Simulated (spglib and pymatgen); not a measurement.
Pm₃Ga in Pm-3m

Space group Pm-3m (No. 221); a = 4.804 Å, b = 4.804 Å, c = 4.804 Å, α = 90.00°, β = 90.00°, γ = 90.00°

```csv
atom,site,symmetry,x,y,z
Pm,3c,4/mm.m,0.0000,0.5000,0.5000
Ga,1a,m-3m,0.0000,0.0000,0.0000
```

Q: Generate every atomic position in the conventional cell.

A: 4 atoms, in fractional coordinates:

```csv
atom,x,y,z
Pm,0.0000,0.5000,0.5000
Pm,0.5000,0.0000,0.5000
Pm,0.5000,0.5000,0.0000
Ga,0.0000,0.0000,0.0000
```

The structure is the DFT-relaxed one (GGA, GGA+U or r2SCAN) of Materials Project entry mp-1186501. Worked out with spglib and pymatgen to 0.01 Å.
